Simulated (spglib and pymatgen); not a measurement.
Space group Pnma (No. 62); a = 5.699 Å, b = 3.360 Å, c = 10.750 Å, α = β = γ = 90.00°

```tsv
atom	site	symmetry	x	y	z
Ho	4c	.m.	0.0856	0.2500	0.8625
W	4c	.m.	0.4026	0.2500	0.1108
C	4c	.m.	0.1592	0.2500	0.2470
C	4c	.m.	0.2241	0.2500	0.5162
```

In the conventional cell, repeated periodically, the W atom at (0.4026, 0.2500, 0.1108) of the first cell is removed; no atom relaxes.

Problem. Give the symmetry of the changed crystal and its independent sites.

Solution. Monoclinic, point group m (order 2, from 8), Pearson symbol mP15. Geometry alone; nothing is said of energy. Sites in one of the equivalent settings:

Space group Pm (No. 6); a = 5.6994 Å, b = 3.3603 Å, c = 10.7497 Å, α = 90.00°, β = 90.00°, γ = 90.00°

```tsv
atom	site	symmetry	x	y	z
Ho	1a	m	0.0856	0.0000	0.8625
Ho	1b	m	0.9144	0.5000	0.1375
Ho	1b	m	0.4144	0.5000	0.3625
Ho	1a	m	0.5856	0.0000	0.6375
W	1b	m	0.5974	0.5000	0.8892
W	1b	m	0.0974	0.5000	0.6108
W	1a	m	0.9026	0.0000	0.3892
C	1a	m	0.1592	0.0000	0.2470
C	1b	m	0.8408	0.5000	0.7530
C	1b	m	0.3408	0.5000	0.7470
C	1a	m	0.6592	0.0000	0.2530
C	1a	m	0.7241	0.0000	0.9838
C	1b	m	0.2759	0.5000	0.0162
C	1b	m	0.7759	0.5000	0.4838
C	1a	m	0.2241	0.0000	0.5162
```

Coordinates from mp-1181041 of the Materials Project (computed, not measured). (spglib and pymatgen; tolerance 0.01 Å.)
